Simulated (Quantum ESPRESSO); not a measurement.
## Cs₂RbInF₆: field gradients at the nuclei

```
Cs2InRbF6
1.0
    0.00000     4.81926     4.81926
    4.81926     0.00000     4.81926
    4.81926     4.81926     0.00000
Cs Rb In F
2 1 1 6
Direct
  0.75000   0.75000   0.75000
  0.25000   0.25000   0.25000
  0.50000   0.50000   0.50000
  0.00000   0.00000   0.00000
  0.78057   0.21943   0.21943
  0.21943   0.78057   0.78057
  0.21943   0.78057   0.21943
  0.78057   0.21943   0.78057
  0.21943   0.21943   0.78057
  0.78057   0.78057   0.21943
```
The geometry is a computed Materials Project entry, not a measured one. It is Cs2RbInF6 in Fm-3m; whether this form has been observed was not checked. Stability against distortions was not tested.

Convention: |Vzz| is the largest principal value, η_Q = (Vxx − Vyy)/Vzz, |C_Q| = |eQVzz/h|. Cores are frozen. Against all-electron runs on small test molecules, this scheme's |Vzz| missed by −6 to +4 % (−29 % in KF) on F.

Quadrupole moments taken as inputs (sizes, barn, from the tables of PySCF and pymatgen): ¹³³Cs 0.00343, ⁸⁵Rb 0.276, ¹¹⁵In 0.77.

Task: What do the calculations give at each independent site (field gradients by a PBE PAW density (pw.x of a modified build of Quantum ESPRESSO, JTH datasets) with the all-electron reconstruction of Petrilli and co-workers, 22.5 Ha, k-mesh 4×4×4 through Γ)?

Result: 
| site | site symmetry | Vzz (a.u.) | η_Q | ∣C_Q∣ (MHz) |
|---|---|---|---|---|
| Cs (atoms 1, 2) | -43m | 0 | – | 0 (¹³³Cs) |
| Rb (atom 3) | m-3m | 0 | – | 0 (⁸⁵Rb) |
| In (atom 4) | m-3m | 0 | – | 0 (¹¹⁵In) |
| F (atoms 5, 6, 7, 8, 9, 10) | 4mm | 0.753 | 0.00 | – |
